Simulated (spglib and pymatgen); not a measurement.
Space group P6/mmm (No. 191); a = 5.4725 Å, b = 5.4725 Å, c = 3.0210 Å, α = 90.00°, β = 90.00°, γ = 120.00°

```csv
atom,site,symmetry,x,y,z
Dy,1a,6/mmm,0.0000,0.0000,0.0000
B,2c,-6m2,0.3333,0.6667,0.0000
Ru,3g,mmm,0.5000,0.5000,0.5000
```

Task: Compute the powder pattern for Ag Kα radiation (λ = 0.560885 Å).

Result: Simulated powder pattern, Ag Kα, λ = 0.560885 Å (kinematic, ideal powder, no thermal factors, no anomalous dispersion; the 30 strongest lines at most, above 1 %, up to 2θ = 30°):

```csv
2θ (°),d (Å),I/Imax (%),hkl
6.78,4.739,4.8,(1 0 -1 0)
10.65,3.021,5.1,(0001)
11.77,2.736,3.7,(1 1 -2 0)
12.64,2.547,74,(1 0 -1 1)
13.59,2.370,100,(2 0 -2 0)
15.90,2.028,48,(1 1 -2 1)
17.30,1.865,11,(2 0 -2 1)
18.01,1.791,1.3,(2 1 -3 0)
20.97,1.541,37,(2 1 -3 1)
21.40,1.511,10.0,(0002)
23.11,1.400,16,(3 0 -3 1)
23.66,1.368,22,(2 2 -4 0)
24.49,1.322,1.0,(1 1 -2 2)
25.44,1.274,32,(2 0 -2 2)
26.01,1.246,2.2,(2 2 -4 1)
26.91,1.205,17,(3 1 -4 1)
27.38,1.185,13,(4 0 -4 0)
29.46,1.103,2.0,(4 0 -4 1)
```

Coordinates from mp-3092 of the Materials Project (computed, not measured). (spglib and pymatgen; tolerance 0.01 Å.)
